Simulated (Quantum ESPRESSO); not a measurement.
Output of a Quantum ESPRESSO run (abridged):

```
     file Cd.pbe-dn-rrkjus_psl.0.3.1.UPF: wavefunction(s)  4D renormalized
     Message from routine setup:
     using ibrav=0 with symmetry is DISCOURAGED, use correct ibrav instead
     G-vector sticks info
     --------------------
     sticks:   dense  smooth     PW     G-vecs:    dense   smooth      PW
     Sum        1687     847    253                45911    16361    2733

     bravais-lattice index     =            0
     lattice parameter (alat)  =       8.2725  a.u.
     unit-cell volume          =     400.3099 (a.u.)^3
     number of atoms/cell      =            2
     number of atomic types    =            2
     number of electrons       =        18.00
     number of Kohn-Sham states=           11
     kinetic-energy cutoff     =      45.0000  Ry
     charge density cutoff     =     360.0000  Ry
     scf convergence threshold =      1.0E-10
     mixing beta               =       0.7000
     number of iterations used =            8  plain     mixing
     Exchange-correlation= SLA  PW   PBE  PBE
                           (   1   4   3   4   0   0   0)

     crystal axes: (cart. coord. in units of alat)
               a(1) = (   0.000000   0.707107   0.707107 )
               a(2) = (   0.707107   0.000000   0.707107 )
               a(3) = (   0.707107   0.707107   0.000000 )

     reciprocal axes: (cart. coord. in units 2 pi/alat)
               b(1) = ( -0.707107  0.707107  0.707107 )
               b(2) = (  0.707107 -0.707107  0.707107 )
               b(3) = (  0.707107  0.707107 -0.707107 )

     ./Cd.pbe-dn-rrkjus_psl.0.3.1.UPF
     Pseudo is Ultrasoft + core correction, Zval = 12.0
     Using radial grid of 1239 points,  6 beta functions with:
     Q(r) pseudized with 0 coefficients

     ./Se_pbe_v1.uspp.F.UPF
     Pseudo is Ultrasoft + core correction, Zval =  6.0
     Using radial grid of  877 points,  6 beta functions with:
     Q(r) pseudized with  8 coefficients,  rinner =    1.300   1.300   1.300
                                                       1.300   1.300

     atomic species   valence    mass     pseudopotential
     Cd               12.00   112.41400     Cd( 1.00)
     Se                6.00    78.97100     Se( 1.00)

     24 Sym. Ops. (no inversion) found

   Cartesian axes

     site n.     atom                  positions (alat units)
         1        Cd     tau(   1) = (   0.0000000   0.0000000   0.0000000  )
         2        Se     tau(   2) = (   1.0606602   1.0606602   1.0606602  )

     number of k points=    16
                       cart. coord. in units 2pi/alat
        k(    1) = (   0.0000000   0.0000000   0.0000000), wk =   0.0092593
        k(    2) = (   0.1178511   0.1178511  -0.1178511), wk =   0.0740741
        k(    3) = (   0.2357023   0.2357023  -0.2357023), wk =   0.0740741
   [... 13 lines left out ...]

     Dense  grid:    45911 G-vectors     FFT dimensions: (  50,  50,  50)

     Smooth grid:    16361 G-vectors     FFT dimensions: (  36,  36,  36)

     Initial potential from superposition of free atoms

     starting charge      17.9950, renormalised to      18.0000

     Self-consistent Calculation

     iteration #  1     ecut=    45.00 Ry     beta= 0.70
     Davidson diagonalization with overlap
     ethr =  1.00E-02,  avg # of iterations =  2.2

     Threshold (ethr) on eigenvalues was too large:
     Diagonalizing with lowered threshold

     Davidson diagonalization with overlap
     ethr =  3.58E-04,  avg # of iterations =  2.8

     total energy              =    -165.91598759 Ry
     estimated scf accuracy    <       0.06232670 Ry

     iteration #  2     ecut=    45.00 Ry     beta= 0.70
     Davidson diagonalization with overlap
     ethr =  3.46E-04,  avg # of iterations =  2.1

     total energy              =    -165.93313599 Ry
     estimated scf accuracy    <       0.01334911 Ry

     iteration #  3     ecut=    45.00 Ry     beta= 0.70
     Davidson diagonalization with overlap
     ethr =  7.42E-05,  avg # of iterations =  2.2

     total energy              =    -165.93591936 Ry
     estimated scf accuracy    <       0.00114068 Ry

   [... 6 blocks of this kind left out ...]

     iteration # 10     ecut=    45.00 Ry     beta= 0.70
     Davidson diagonalization with overlap
     ethr =  2.67E-11,  avg # of iterations =  1.2

     total energy              =    -165.93624788 Ry
     estimated scf accuracy    <          2.0E-09 Ry

     iteration # 11     ecut=    45.00 Ry     beta= 0.70
     Davidson diagonalization with overlap
     ethr =  1.09E-11,  avg # of iterations =  2.0

     End of self-consistent calculation

          k = 0.0000 0.0000 0.0000 (  2085 PWs)   bands (ev):

    -7.8065  -3.1631  -3.1631  -3.1631  -2.8349  -2.8349   4.5229   4.5229
     4.5229   4.9968  10.4351

          k = 0.1179 0.1179-0.1179 (  2022 PWs)   bands (ev):

    -7.7248  -3.1370  -3.1370  -3.0810  -2.8350  -2.8350   2.8771   4.3318
     4.3318   6.3028  10.1726

   [... 14 blocks of this kind left out ...]

     highest occupied, lowest unoccupied level (ev):     4.5229    4.9968

!    total energy              =    -165.93624789 Ry
     estimated scf accuracy    <          1.9E-11 Ry

     The total energy is the sum of the following terms:
     one-electron contribution =     -53.30535241 Ry
     hartree contribution      =      40.37893269 Ry
     xc contribution           =     -72.59725546 Ry
     ewald contribution        =     -80.41257270 Ry

     convergence has been achieved in  11 iterations

     Forces acting on atoms (cartesian axes, Ry/au):

     atom    1 type  1   force =     0.00000000    0.00000000    0.00000000
     atom    2 type  2   force =    -0.00000000    0.00000000   -0.00000000

     Total force =     0.000000     Total SCF correction =     0.000000

          total   stress  (Ry/bohr**3)                   (kbar)     P=       -4.68
  -0.00003179   0.00000000  -0.00000000           -4.68        0.00       -0.00
   0.00000000  -0.00003179  -0.00000000            0.00       -4.68       -0.00
  -0.00000000   0.00000000  -0.00003179           -0.00        0.00       -4.68

   JOB DONE.
```

Reconstruct the input of this run.

Other spellings and defaults could give the same log, and not every line can be read from it. The input that was run (DFT, PBE, plane waves, SSSP 1.1.2 efficiency (PBE) pseudopotentials):

```fortran
&control
  calculation = 'scf'
  prefix = 'CdSe'
  outdir = './out'
  pseudo_dir = './'
  tprnfor = .true.
  tstress = .true.
/
&system
  ibrav = 0
  nat = 2
  ntyp = 2
  ecutwfc = 45
  ecutrho = 360
  occupations = 'fixed'
  nbnd = 11
/
&electrons
  conv_thr = 1.0d-10
  mixing_beta = 0.7
/
ATOMIC_SPECIES
Cd   112.4140  Cd.pbe-dn-rrkjus_psl.0.3.1.UPF
Se    78.9710  Se_pbe_v1.uspp.F.UPF
CELL_PARAMETERS angstrom
   0.0000000000     3.0954460000     3.0954460000
   3.0954460000     0.0000000000     3.0954460000
   3.0954460000     3.0954460000     0.0000000000
ATOMIC_POSITIONS angstrom
Cd    0.0000000000    0.0000000000    0.0000000000
Se    4.6431690000    4.6431690000    4.6431690000
K_POINTS automatic
6 6 6  0 0 0
```

The starting cell comes from a database of computed structures (which also holds hypothetical and non-ambient phases and stackings), without a prior relaxation at this level. Its lattice was rescaled by a random factor within 2.5 % of one.
